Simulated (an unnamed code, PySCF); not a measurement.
Isomers of C4H10O: 1 is CC(C)(C)O, 2 is CC(C)CO; one conformer of each (the lowest of an xTB search), B3LYP-D3(BJ)/def2-TZVP minima.
Isomer 1 (charge 0, multiplicity 1):
| atom | x (Å) | y (Å) | z (Å) |
|---|---|---|---|
| C | 0.2955 | -1.2436 | -0.8237 |
| C | -0.0167 | 0.1146 | -0.2086 |
| C | 1.1366 | 0.5913 | 0.6745 |
| C | -1.3238 | 0.0671 | 0.5829 |
| O | -0.1648 | 1.0054 | -1.3294 |
| H | 1.2111 | -1.1887 | -1.4133 |
| H | -0.5171 | -1.5550 | -1.4809 |
| H | 0.4250 | -1.9981 | -0.0466 |
| H | 2.0557 | 0.6556 | 0.0912 |
| H | 0.9226 | 1.5801 | 1.0889 |
| H | 1.3017 | -0.0912 | 1.5106 |
| H | -1.5622 | 1.0518 | 0.9940 |
| H | -1.2549 | -0.6338 | 1.4171 |
| H | -2.1451 | -0.2420 | -0.0644 |
| H | -0.3637 | 1.8864 | -0.9925 |
Isomer 2 (charge 0, multiplicity 1, Z-matrix in Å and degrees):
```
C
H 1 1.0987
C 1 1.5271 2 108.36
H 3 1.0897 1 111.13 2 -63.05
H 3 1.0918 4 108.49 1 -122.40
H 3 1.0937 4 107.79 5 -116.48
C 1 1.5280 2 107.23 3 -120.39
H 7 1.0928 1 109.73 2 177.29
H 7 1.0975 8 107.46 1 -119.24
O 7 1.4239 8 105.40 9 -117.89
H 10 0.9634 7 108.38 8 176.82
C 1 1.5285 2 108.00 7 -118.56
H 12 1.0913 1 111.00 2 -61.46
H 12 1.0922 13 107.91 1 -122.64
H 12 1.0935 13 107.57 14 -116.10
```

No zero-point or thermal terms.

Correlated levels freeze the cores. Rows in STO-3G carry no dispersion term and start afresh at each structure.

Codes used: unnamed code (Gaussian orbitals); PySCF for STO-3G rows, the dispersion terms. Values without a source in brackets are computed.

```
level                     electronic energy of isomer 2 less that of isomer 1 (kJ/mol)
------------------------  ------------------------------------------------------------
HF/STO-3G                                                                         13.6
r2SCAN-D3(BJ)/def2-TZVPP                                                          26.1
PBE0/def2-TZVPP                                                                   20.8
PBE0-D4/def2-TZVPP                                                                   …
BHLYP-D4/def2-TZVPP                                                               22.5
wB97X-V/def2-TZVPP                                                                23.7
B2PLYP/def2-TZVPP                                                                 22.5
B2PLYP-D4/def2-TZVPP                                                              23.4
MP2/cc-pVDZ                                                                       24.0
```

Some entries are withheld; supply them.


- PBE0-D4/def2-TZVPP, electronic energy of isomer 2 less that of isomer 1 (kJ/mol): 21.8

The unnamed code is an electronic-structure program.
